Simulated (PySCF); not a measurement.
Gas-phase reaction: BF2 + H2 + BH2 → 2 BH2F

Computed with PySCF and rigid-rotor harmonic-oscillator thermochemistry at 1 bar. † marks an energy on the PBE0/def2-TZVP geometry and frequencies; other levels use their own. 6-31G* has spherical d functions here. Open shells (unrestricted): BF2 (multiplicity 2), BH2 (multiplicity 2); the rest are closed-shell singlets. B3LYP is the form with VWN-RPA correlation. BH2F: computed as isolated molecules; such fragments, hydroxides, amides, oligomers or adducts are transient or little studied in the gas.

ωB97X-V/def2-TZVP† gives ΔH°(298 K) = -452 kJ.

Q: What do B3LYP/6-31G*, HF/def2-TZVP†, BLYP/def2-TZVP† give?

A: B3LYP/6-31G*: -450 kJ; HF/def2-TZVP†: -356 kJ; BLYP/def2-TZVP†: -422 kJ. For scale, ΔH°(298 K) is -452 kJ at this level, -455 kJ at ωB97M-V/def2-TZVP†, and runs from -609 to -356 kJ over the 20 levels computed.
